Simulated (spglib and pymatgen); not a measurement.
Space group Pnma (No. 62); a = 10.1969 Å, b = 6.0255 Å, c = 4.7628 Å, α = β = γ = 90.00°

```csv
atom,site,symmetry,x,y,z
Li,4b,-1,0.0000,0.0000,0.5000
Co,4c,.m.,0.2757,0.2500,0.4803
P,4c,.m.,0.0929,0.2500,0.9118
O,4c,.m.,0.0997,0.2500,0.2345
O,4c,.m.,0.0503,0.7500,0.2027
O,8d,1,0.1623,0.0448,0.7710
```

Q: Decompose the zone-centre vibrations into irreducible representations and say which are IR or Raman active.

A: Point group mmm, 28 atoms in the primitive cell, 84 modes. Γ = 11Ag + 7B1g + 11B2g + 7B3g + 10Au + 14B1u + 10B2u + 14B3u. Acoustic: B1u + B2u + B3u. IR active: 13B1u + 9B2u + 13B3u. Raman active: 11Ag + 7B1g + 11B2g + 7B3g. Silent: 10Au. (Labels as in phonopy's character tables, standard setting.)

Q: Which tensor components does the point group allow?

A: 
| Item | Result |
|---|---|
| Point group | mmm |
| Centre of inversion | yes |
| Chiral (Sohncke) group | no |
| Spontaneous polarisation | forbidden |
| Dielectric tensor | 3 independent; non-zero ε11, ε22, ε33 |
| Piezoelectric tensor | all zero |
| Elastic tensor | 9 independent; non-zero C11, C12, C13, C22, C23, C33, C44, C55, C66 |

(Cartesian frame: a along x, b in the xy plane; Voigt indices.)

Structure: Materials Project mp-18915, relaxed with DFT. (spglib and pymatgen; tolerance 0.01 Å.)
